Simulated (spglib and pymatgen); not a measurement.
This cell was written in a non-standard basis with a shifted origin.

```
CELL_PARAMETERS angstrom
      4.75737     0.00000    12.44028
      4.75737     0.00000     0.00000
      0.00000     4.75737   -12.44028
ATOMIC_POSITIONS crystal
  Ce 0.87195 0.60979 0.07907
  Ce 0.26535 0.21639 0.07907
  In 0.94803 0.53371 0.57907
  In 0.06865 0.91309 0.07907
  In 0.18927 0.29247 0.57907
  In 0.37582 0.60592 0.57907
  In 0.68927 0.29247 0.07907
  In 0.44803 0.53371 0.07907
  In 0.56865 0.91309 0.57907
  In 0.76148 0.22026 0.57907
  Ir 0.56865 0.91309 0.07907
```

Problem. Find the space group, the conventional cell and the occupied Wyckoff positions.

Solution. Tetragonal, point group 4/mmm, Pearson symbol tP11; the primitive cell holds 11 atoms. Sites, in one of the equivalent choices of origin:

Space group P4/mmm (No. 123); a = 4.7574 Å, b = 4.7574 Å, c = 12.4403 Å, α = 90.00°, β = 90.00°, γ = 90.00°

```json
[
 {"atom": "Ce", "site": "2g", "symmetry": "4mm", "x": "0.0000", "y": "0.0000", "z": "0.3033"},
 {"atom": "In", "site": "4i", "symmetry": "2mm.", "x": "0.0000", "y": "0.5000", "z": "0.1206"},
 {"atom": "In", "site": "2h", "symmetry": "4mm", "x": "0.5000", "y": "0.5000", "z": "0.3072"},
 {"atom": "In", "site": "2e", "symmetry": "mmm.", "x": "0.0000", "y": "0.5000", "z": "0.5000"},
 {"atom": "Ir", "site": "1a", "symmetry": "4/mmm", "x": "0.0000", "y": "0.0000", "z": "0.0000"}
]
```

Structure: Materials Project mp-1207157, relaxed with DFT. (spglib and pymatgen; tolerance 0.01 Å.)
